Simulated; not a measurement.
## 2H-LaCl2 monolayer in a perpendicular field

What dipole does a perpendicular field induce in the 2H-LaCl2 monolayer, and does the gap follow? A positive field points along +c.

Calculated with an electronic-structure code; plane-wave DFT, PBE-D3(BJ), built-in PAW (set soft_1); PAW set soft_1.

### Step 1. Set-up

The cell holds 3 atoms: 2 Cl and 1 La. Cell: a = 3.954 Å, b = 3.954 Å, c = 38.814 Å, α = 90.0°, β = 90.0°, γ = 120.0°. Vacuum lies along c.

### Step 2. Relaxing the slab

The starting cell is a guess, so the in-plane lattice and the atoms are relaxed first, with the slab cut off from its images along the normal.

Contents of input.yaml:

```yaml
crystal:
  lattice:
    - [3.953532, 0.0, 0.0]
    - [-1.976766, 3.4238591467, 0.0]
    - [0.0, 0.0, 38.8135169967]
  atoms:
    - { symbol: Cl, position: [0.3333333333, 0.6666666667, 0.4495856431] }
    - { symbol: La, position: [0.0, 0.0, 0.5], spin: 1.0 }
    - { symbol: Cl, position: [0.3333333333, 0.6666666667, 0.5504143569] }
  periodic: [true, true, false]
magnetization:
  spin_polarized: true
kpoints:
  mp_grid: { grid: [12, 12, 1] }
hamiltonian:
  xc: pbe
  dispersion: d3bj
  pseudopotentials: { kind: paw, paw: { folder: soft_1 } }
scf:
  occupations: { method: fermi_dirac, width: 0.05 }
  convergence: { dr2_threshold: 1.0e-09 }
relax:
  f_tol: 0.004
  max_steps: 90
  cell: {}
output:
  write_potential: true
  write_density: true
  volumetric_format: npy
```

Started as:

```
dft run input.yaml --threads 2 --pin off --max-ram 3072MiB --backend cpu --events-out ev --progress --plain --runs-dir out
```

Numbers of over 12 decimals in the logs are rounded to 6 here.

Output:

```text
Warning: relax.cell: scf.convergence.dr2_threshold = 1e-9 eV is looser than the 1.54969920033e-10 eV advised for a relaxation that steers and ends on the stress (1e-10 eV for each atom of the cell: 3, times the square of relax.cell.stress_2d_tol = 0.05 N/m over 13.9 Å (the atoms' height at the walk's start and 5 Å past either face), 3.594e-2 GPa, over a crystal's default 0.05). What an SCF threshold leaves in a stress goes as its square root, and in the free energy as the threshold itself, and one threshold admits the most on a small cell: [figures from the program's tests cut] Set scf.convergence.dr2_threshold to 1.54969920033e-10 eV or tighter. [rest of the remark cut]
Engine: dft, aarch64-unknown-linux-gnu
Pseudopotentials: kind: paw
Pseudopotential: Cl, paw, valence charge 7, recommended cutoff 420 eV (normal), soft_1/Cl.paw
Pseudopotential: La, paw, valence charge 11, recommended cutoff 420 eV (normal), soft_1/La.paw
Functional definition: PBE
  parameter kappa = 0.804
  parameter beta = 0.066725
  exchange = pbe_x(kappa = kappa, mu = beta*pi^2/3)
  correlation = pbe_c(beta = beta)
Crystal: 3 atoms, lattice volume = 525.393 Å³
Basis set: ecut = 420 eV, 10377 PW (Γ), exchange–correlation on 54×54×540 points (8 copies of the dense FFT grid, shifted against one another)
Bands: 17, of which v1, the nominal top of the filled ones, is band 13 counted from 1 (12 counted from 0)
Symmetry: 12 space group operations
Space group: P-6m2 (ITA 187), of the structure as read, at distance tolerance 8.1e-5 Å
Magnetic group: BNS 187.209 (UNI 1439), of the structure as read, at distance tolerance 8.1e-5 Å
k-points: 19 of 144 (time reversal used)
Non-local potential: Cl, projectors of the file, l = 0: 2, l = 1: 2, l = 2: 1
Non-local potential: La, projectors of the file, l = 0: 3, l = 1: 2, l = 2: 2, l = 3: 3
PAW form: soft (Blöchl's): semilocal exchange-correlation on the pseudo side does not see the compensation charge
PAW one-centre angular grid: Cl, 110 points (default); XC on 64 Gauss nodes
PAW one-centre angular grid: La, 590 points (default); XC on 64 Gauss nodes
Initial density: superposition of atomic densities (neutral atoms: chi_scale 0, normalization atom)
Starting moments: Σ|m| = 1 μB on 1 of 3 sites
Initial wavefunctions: pseudopotential atomic-orbital guess
Functional: x = pbe(κ = 0.804, μ = 0.219515), c = pbe(β = 0.066725)
SCF iter   1: F=—  HF=-8416.035504 eV  |F-HF|=—  |Δ(HF+E_count)|=         —  Δρ=6.04e-3 (↑6.04e-3 ↓4.99e-3)  dr2=9.11e-1  dr2_m=3.35e-2  M=0.830 μB ∫|m|=0.840 μB  β_m=0.30  ethr=3.10e-3  ⟨swp⟩=10.7  Hψ=5072  notcnv=0
Mixer restart at iter 1: flushing history
preconditioner: auto → LDOS  [metal: Δε(μ)=0.098 eV  Ē_g=5.816 eV  σ=0.050 eV  W_gap=0.41  n_scr=20 (ndim 8)  ℏωp=5.8 eV  f_vac=0.795  D(μ)=1.82/eV (n_scr^D=8)]
spin=Collinear: LDOS preconditioning applied to the charge; magnetization (m = ρ↑ − ρ↓) channel mixes plain (no charge-response kernel on spin).
SCF iter   2: F=—  HF=-8415.900715 eV  |F-HF|=—  |Δ(HF+E_count)|=   1.35e-1  Δρ=3.71e-3 (↑3.71e-3 ↓3.02e-3)  dr2=2.44e-1  dr2_m=1.87e-2  M=0.927 μB ∫|m|=0.936 μB  β_m=0.45  ethr=3.10e-3  ⟨swp⟩=3.2  Hψ=1401  notcnv=0
SCF iter   3: F=—  HF=-8415.955945 eV  |F-HF|=—  |Δ(HF+E_count)|=         —  Δρ=1.47e-3 (↑1.47e-3 ↓1.18e-3)  dr2=1.58e-2  dr2_m=3.80e-3  M=0.995 μB ∫|m|=1.005 μB  β_m=0.45  ethr=9.75e-4  ⟨swp⟩=4.6  Hψ=1723  notcnv=0
SCF iter   4: F=—  HF=-8415.976077 eV  |F-HF|=—  |Δ(HF+E_count)|=   2.01e-2  Δρ=8.64e-4 (↑8.64e-4 ↓6.61e-4)  dr2=5.06e-3  dr2_m=1.33e-3  M=0.998 μB ∫|m|=1.007 μB  β_m=0.73  ethr=6.33e-5  ⟨swp⟩=3.1  Hψ=1553  notcnv=0
SCF iter   5: F=—  HF=-8415.985555 eV  |F-HF|=—  |Δ(HF+E_count)|=   9.48e-3  Δρ=1.49e-4 (↑1.29e-4 ↓1.49e-4)  dr2=6.86e-4  dr2_m=4.36e-6  M=0.999 μB ∫|m|=1.008 μB  β_m=0.72  ethr=2.03e-5  ⟨swp⟩=3.0  Hψ=1537  notcnv=0
SCF iter   6: F=—  HF=-8415.985213 eV  |F-HF|=—  |Δ(HF+E_count)|=   3.42e-4  Δρ=7.35e-5 (↑7.35e-5 ↓5.48e-5)  dr2=1.72e-4  dr2_m=1.45e-6  M=0.999 μB ∫|m|=1.008 μB  β_m=0.69  ethr=2.74e-6  ⟨swp⟩=3.1  Hψ=1394  notcnv=0
SCF iter   7: F=—  HF=-8415.985140 eV  |F-HF|=—  |Δ(HF+E_count)|=   7.27e-5  Δρ=2.53e-5 (↑2.53e-5 ↓2.14e-5)  dr2=1.09e-5  dr2_m=6.69e-7  M=0.999 μB ∫|m|=1.008 μB  β_m=0.73  ethr=6.88e-7  ⟨swp⟩=2.9  Hψ=1181  notcnv=0
SCF iter   8: F=—  HF=-8415.985132 eV  |F-HF|=—  |Δ(HF+E_count)|=   7.88e-6  Δρ=9.72e-6 (↑9.72e-6 ↓7.80e-6)  dr2=1.68e-6  dr2_m=6.60e-8  M=0.999 μB ∫|m|=1.008 μB  β_m=0.83  ethr=4.34e-8  ⟨swp⟩=3.2  Hψ=1372  notcnv=0
SCF iter   9: F=—  HF=-8415.985132 eV  |F-HF|=—  |Δ(HF+E_count)|=   3.87e-7  Δρ=2.25e-6 (↑2.25e-6 ↓2.25e-6)  dr2=1.22e-7  dr2_m=1.62e-9  M=0.999 μB ∫|m|=1.008 μB  β_m=0.84  ethr=6.73e-9  ⟨swp⟩=3.1  Hψ=1313  notcnv=0
SCF iter  10: F=—  HF=-8415.985132 eV  |F-HF|=—  |Δ(HF+E_count)|=   1.11e-8  Δρ=4.33e-7 (↑3.97e-7 ↓4.33e-7)  dr2=4.91e-9  dr2_m=1.73e-10  M=0.999 μB ∫|m|=1.008 μB  β_m=0.89  ethr=4.89e-10  ⟨swp⟩=3.7  Hψ=1488  notcnv=0
SCF iter  11: F=-8415.985132 eV  HF=-8415.985132 eV  |F-HF|=2.00e-10  |Δ(HF+E_count)|=  2.89e-10  Δρ=1.04e-7 (↑1.04e-7 ↓9.48e-8)  dr2=2.00e-10  dr2_m=9.92e-12  M=0.999 μB ∫|m|=1.008 μB  ethr=4.00e-12  ⟨swp⟩=9.9  Hψ=5901  notcnv=0
SCF 1 converged in 11 iterations: F = -8415.985132 eV  dr2 = 2.00e-10
  greatest PAW one-centre occupation: 0.971 electrons in one spin orbital (limit 2), on the La atom at site 1 (counted from 0), in its partial waves of l = 0
relax step   1: F+E_penalty+E_count = -8415.98513201 eV  Δ(F+E_penalty+E_count) = +0.000e0 eV  max|allowed force component| = 8.896e-1 eV/Å  Δτ_max = 0.0000 Å  P = -1.193 N/m  Ω = 525.393 Å³  fix = [c, alpha, beta]  reactions: c +0.000 N/m  (11 SCF iters, accepted)
Crystal: 3 atoms, lattice volume = 528.458 Å³
Basis set: ecut = 420 eV, 10449 PW (Γ), exchange–correlation on 54×54×540 points (8 copies of the dense FFT grid, shifted against one another)
Initial density: handed on by an earlier stage of this run
Starting moments: Σ|m| = 1 μB on 1 of 3 sites; this step starts from the density that it was given
Initial wavefunctions: those handed on with the density
iter 1 solved again at ethr=1.19e-3 eV; its pass at ethr=3.10e-3 eV (dr2=2.97e-1 eV) is discarded
SCF iter   1: F=—  HF=-8416.192416 eV  |F-HF|=—  |Δ(HF+E_count)|=         —  Δρ=2.14e-3 (↑2.14e-3 ↓1.78e-3)  dr2=2.94e-1  dr2_m=1.31e-3  M=1.000 μB ∫|m|=1.011 μB  β_m=0.30  ethr=1.19e-3  ⟨swp⟩=1.8  Hψ=7283  notcnv=0
[...]
SCF iter   6: F=—  HF=-8416.145637 eV  |F-HF|=—  |Δ(HF+E_count)|=   2.75e-7  Δρ=1.18e-6 (↑1.18e-6 ↓1.05e-6)  dr2=9.00e-8  dr2_m=9.91e-10  M=1.000 μB ∫|m|=1.010 μB  β_m=0.77  ethr=1.68e-9  ⟨swp⟩=3.1  Hψ=1337  notcnv=0
SCF iter   7: F=—  HF=-8416.145637 eV  |F-HF|=—  |Δ(HF+E_count)|=   6.83e-9  Δρ=4.33e-7 (↑4.33e-7 ↓3.31e-7)  dr2=3.68e-9  dr2_m=7.97e-11  M=1.000 μB ∫|m|=1.010 μB  β_m=0.88  ethr=3.60e-10  ⟨swp⟩=3.0  Hψ=1220  notcnv=0
SCF iter   8: F=-8416.145637 eV  HF=-8416.145637 eV  |F-HF|=1.33e-10  |Δ(HF+E_count)|=  5.66e-10  Δρ=7.61e-8 (↑7.61e-8 ↓5.98e-8)  dr2=6.23e-11  dr2_m=5.70e-12  M=1.000 μB ∫|m|=1.010 μB  ethr=4.00e-12  ⟨swp⟩=9.6  Hψ=5806  notcnv=0
SCF 3 converged in 8 iterations: F = -8416.145637 eV  dr2 = 6.23e-11
relax step   3: F+E_penalty+E_count = -8416.14563656 eV  Δ(F+E_penalty+E_count) = -4.606e-3 eV  max|allowed force component| = 1.828e-2 eV/Å  Δτ_max = 0.0205 Å  P = +0.131 N/m  Ω = 532.039 Å³  energy of the carried Pulay correction = -3.172e-5 eV  fix = [c, alpha, beta]  reactions: c +0.000 N/m  (8 SCF iters, accepted)
[...]
relax step   4: F+E_penalty+E_count = -8416.14607885 eV  Δ(F+E_penalty+E_count) = -4.423e-4 eV  max|allowed force component| = 8.021e-3 eV/Å  Δτ_max = 0.0051 Å  P = +0.059 N/m  Ω = 534.121 Å³  energy of the carried Pulay correction = -4.157e-5 eV  fix = [c, alpha, beta]  reactions: c +0.000 N/m  (6 SCF iters, accepted)
[...]
relax step   5: F+E_penalty+E_count = -8416.14618430 eV  Δ(F+E_penalty+E_count) = -1.054e-4 eV  max|allowed force component| = 8.678e-5 eV/Å  Δτ_max = 0.0041 Å  P = +0.000 N/m  Ω = 535.816 Å³  energy of the carried Pulay correction = -4.957e-5 eV  fix = [c, alpha, beta]  reactions: c +0.000 N/m  (6 SCF iters, accepted)
Initial wavefunctions: pseudopotential atomic-orbital guess (no wavefunctions were taken with the density)
iter 1 solved again at ethr=4.33e-7 eV; its pass at ethr=3.10e-3 eV (dr2=1.08e-4 eV) is discarded
SCF iter   1: F=—  HF=-8416.146070 eV  |F-HF|=—  |Δ(HF+E_count)|=         —  Δρ=5.17e-6 (↑5.12e-6 ↓5.17e-6)  dr2=2.30e-8  dr2_m=7.85e-10  M=1.000 μB ∫|m|=1.010 μB  β_m=0.65  ethr=4.33e-7  ⟨swp⟩=6.5  Hψ=8531  notcnv=0
eigensolver tolerance schedule: the retry pair's looser diagonalisation over-reported the residual by 4695.47 of it (diagonalisation noise at 1.90 of the residual, at the tolerance the schedule requests for it); recorded, not acted on — ethr = c·dr2/N_el stays at c = 1.0e-1
preconditioner: auto → Resta (q_TF=auto, 1.637 Å⁻¹)  ε∞=2.0  [insulator: Δε(μ)=0.721 eV  Ē_g=5.873 eV  σ=0.050 eV  W_gap=1.00  n_scr=20 (ndim 8)  ℏωp=5.8 eV  f_vac=0.812  D(μ)=0.00/eV (n_scr^D=0)  ε∞_Penn≈2.0  vacuum switching on, ρ_ref=2.5e-3 e/Å³]
spin=Collinear: Resta preconditioning applied to the charge; magnetization (m = ρ↑ − ρ↓) channel mixes plain (no charge-response kernel on spin).
SCF iter   2: F=—  HF=-8416.146211 eV  |F-HF|=—  |Δ(HF+E_count)|=   1.41e-4  Δρ=1.92e-6 (↑1.88e-6 ↓1.92e-6)  dr2=1.76e-8  dr2_m=1.50e-10  M=1.000 μB ∫|m|=1.010 μB  β_m=0.46  ethr=9.21e-11  ⟨swp⟩=5.6  Hψ=2282  notcnv=0
SCF iter   3: F=—  HF=-8416.146222 eV  |F-HF|=—  |Δ(HF+E_count)|=   1.14e-5  Δρ=1.41e-6 (↑1.41e-6 ↓1.41e-6)  dr2=2.37e-9  dr2_m=8.71e-11  M=1.000 μB ∫|m|=1.010 μB  β_m=0.67  ethr=7.05e-11  ⟨swp⟩=2.3  Hψ=955  notcnv=0
SCF iter   4: F=—  HF=-8416.146248 eV  |F-HF|=—  |Δ(HF+E_count)|=   2.55e-5  Δρ=2.89e-7 (↑2.89e-7 ↓1.60e-7)  dr2=1.25e-9  dr2_m=4.60e-11  M=1.000 μB ∫|m|=1.010 μB  β_m=0.54  ethr=9.46e-12  ⟨swp⟩=4.2  Hψ=1611  notcnv=0
SCF iter   5: F=-8416.146248 eV  HF=-8416.146248 eV  |F-HF|=3.47e-8  |Δ(HF+E_count)|=   1.34e-7  Δρ=8.15e-8 (↑8.15e-8 ↓7.03e-8)  dr2=2.05e-10  dr2_m=2.06e-12  M=1.000 μB ∫|m|=1.010 μB  ethr=4.00e-12  ⟨swp⟩=11.5  Hψ=4970  notcnv=0
SCF 6 converged in 5 iterations: F = -8416.146248 eV  dr2 = 2.05e-10
relax step   6: F+E_penalty+E_count = -8416.14624791 eV  Δ(F+E_penalty+E_count) = -6.361e-5 eV  max|allowed force component| = 5.113e-5 eV/Å  Δτ_max = 0.0000 Å  P = +0.001 N/m  Ω = 535.816 Å³  fix = [c, alpha, beta]  reactions: c +0.000 N/m  stress off target by 1.49e-3 N/m on what of the cell is left free  SCF on the basis re-selected at this cell (its energy is not comparable with the rows above)  (5 SCF iters)
basis re-selected at this cell: Δ(F+E_penalty+E_count) = -6.361e-5 eV, ΔP = +0.001 N/m vs the last step (what re-selecting the basis moved, of the pressure what is left beyond the Pulay correction that the steps carried, after the strain that the cell walked since its last selection, with what the two solves' SCF thresholds leave and, on support functions, any second-order correction that the steps lacked; it is no m [...]
WARN: The output density's exchange-correlation potential varies sharply where the density is thin. Do not read a vacuum level from v_tot or v_xc, or from such a field of the output density. On a cell that repeats whose density bears no net charge and no dipole along the vacuum's axis use v_es (v_loc + v_h of the components); under efield.dipole_correction with no amplitude use v_es + v_field, which holds any externa [...]
SCF converged after 5 iterations
Magnetization: 0.9998 μB (12.9999 up, 12.0001 down)
Absolute magnetization: 1.0099 μB (∫|ρ↑−ρ↓|, with the PAW one-centre terms)
Spin contamination: 0.0017 ħ² per cell (⟨S²⟩ above its minimum at these occupations)
Per-site moments (μB) at R_I (Å): [(0.021612, 1.198963), (0.334159, 1.198963), (0.021612, 1.198963)]
Free energy (F): -8416.146248 eV
Harris-Foulkes:  -8416.146248 eV  (|F-HF|=3.47e-8)
Internal energy: -8416.146176 eV  (E = F + TS)
E sigma→0 (E₀):  -8416.146212 eV
Entropy (-TS):   -0.000072 eV (-0.024 meV/atom)
Fermi energy:    -3.965648 eV
--- Per-component energies (eV) ---
  E_band       = -401.179272
  E_kinetic    = 491.736272
  E_local      = -33795.163415  (includes V_loc(G=0)·N_el)
  E_nonlocal   = 150.858595
  E_hartree    = 16605.005710
  E_xc         = -358.265438
  E_vxc        = -378.575201  (∫ρ·V_xc dr)
  E_paw        = -6735.823682  (= ΣΔE_a)
  E_vpaw       = -80.048025  (= ΣTr[D̂ρ^β])
  E_aug_tail   = 0.000214  (compensation charges beyond the density's cutoff)
  E_ewald      = 15226.023003
  E_disp       = -0.517434  (pairwise vdW)
  E_smearing   = -0.000072  (= −TS)
  E_closure    = 0.000000  (closes the sum)
  Σ components = -8416.146248   (vs F -8416.146248, Δ=0.00e0)
--- Forces (eV/Å), atoms counted from 1 ---
  atom   1  Cl     0.00000000    -0.00000000    -0.00005113
  atom   2  La     0.00000000    -0.00000000     0.00000000
  atom   3  Cl     0.00000000    -0.00000000     0.00005113
  max |Σ_I F_I| component: 2.22e-16 eV/Å
--- 2D stress c σ (N/m, compression-positive) ---
        0.001491       0.000000       0.000000
        0.000000       0.001491       0.000000
        0.000000       0.000000       0.000000
  P = ½ c Tr σ = 0.0015 N/m
--- Band table (eV; the first three rows and the last of 38) ---
  k-point 0 ↑: bands = [... 9 lower, -8.8730, -8.8730, -8.6316, -4.4352, -3.1158, -2.9562, -2.9562, -2.7854]
  k-point 1 ↑: bands = [... 9 lower, -8.9466, -8.9040, -8.5600, -4.4304, -3.0975, -2.9874, -2.9765, -2.8281]
  k-point 2 ↑: bands = [... 9 lower, -8.9862, -8.8892, -8.5060, -4.4856, -3.0664, -3.0397, -2.9547, -2.8938]
  k-point 18 ↓: bands = [... 9 lower, -9.0875, -8.8207, -8.7745, -3.1649, -2.9853, -2.8682, -2.8583, -2.7175]
  the weakly bound empty levels are not read free of the cell's end (no_gap_told)
--- Relaxed structure (5 steps of the walk, 5 accepted, 1 SCFs on fresh bases) ---
  F+E_penalty+E_count = -8416.14624791 eV   max|allowed force component| = 5.113e-5 eV/Å   (the final SCF, on the basis selected at the relaxed cell)
  cell:  # Å, volume = 535.8163 Å³
    - [3.992557, 0, 0.0]
    - [-1.996279, 3.457656, 0.0]
    - [0.0, 0.0, 38.8135169967]
  atoms:
    - { symbol: Cl, position: [0.333333, 0.666667, 0.454384] }
    - { symbol: La, position: [0, -2.878355989888597e-17, 0.500000] }
    - { symbol: Cl, position: [0.333333, 0.666667, 0.545616] }
```

Wall time 2.3 min (2 threads of Arm Neoverse V1, shared host); peak memory 0.82 GiB.

Relaxation path:

```
step  energy less that of the first step (eV)  largest force component (eV/Å)  volume (Å³)
   1                                   0.0000                          0.8896       525.39
   2                                  -0.1559                          0.1409       528.46
   3                                  -0.1605                          0.0183       532.04
   4                                  -0.1609                          0.0080       534.12
   5                                  -0.1611                          0.0001       535.82
  6*                                  -0.1611                          0.0001       535.82
```

Relaxation steps marked * repeat the geometry before them on a plane-wave basis chosen anew for their cell, so energy and pressure can jump there.

Forces are held to the 12 operations that the run works with; a distortion that breaks them can't arise in this run.

```
cell as run  before  after  change
      a (Å)   3.954  3.993  +1.0 %
      b (Å)   3.954  3.993  +1.0 %
```

The atoms that moved most (Å, along periodic axes as changes of fractional coordinates times the final cell, across vacuum about the mean position):

```
atom     dx     dy      dz  length
 Cl3  0.000  0.000  -0.186   0.186
 Cl1  0.000  0.000   0.186   0.186
```

The relaxed structure:

```xyz
3
Lattice="3.9926 0.0000 0.0000 -1.9963 3.4577 0.0000 0.0000 0.0000 38.8135" Properties=species:S:1:pos:R:3
Cl    0.0000    2.3051   17.6363
La    0.0000    0.0000   19.4068
Cl    0.0000    2.3051   21.1773
```

This step gave:

```yaml
total_moment: 0.9998 μB
site_moments: 0.02161, 0.3342, 0.02161 μB
```

Site moment by atom:

```
atom  site moment (μB)
 Cl1             0.022
 La2             0.334
 Cl3             0.022
```

The lattice constant a goes from 3.954 to 3.993 Å.

(Part 1 of 3 ends here.)

[Logs are printed without paths, hosts, clocks, repeated set-up lines and the standing remarks that a program may print on its own settings, such as how far it seeks lower states.]

[Hosts, paths, dates, database ids (printed as entryN), source tags and the programs' standing remarks are cut or masked in the printed files.]

[Maps of the electrostatic potential energy from the program leave out the sawtooth potential of an applied field or a dipole correction, so their vacuum need not be flat; planar profiles and work functions include it.]
